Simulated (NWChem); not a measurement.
|  | SMILES | formula | geometry optimised at |
|---|---|---|---|
| A | [OH][Ge]([F])([CH3])[F] | CH4F2GeO | PBE0/def2-SVP |
| B | [SbH]([Cl])[Cl] | SbHCl2 | PBE-D3(BJ)/def2-SVP |
| C | F[Si](F)(Cl)Cl | SiCl2F2 | PBE0/def2-SVP |
| D | [OH][InH2] | InH3O | PBE0/def2-SVP |

Question: Rank by dipole moment, lowest first, as NWChem gives it at TPSS/def2-SVPD; def2 core potentials past Kr. Flexible species stand in one conformer each, which need not be the lowest.

Answer: C (0.71 D), D (1.79 D), A (2.06 D), B (2.91 D)
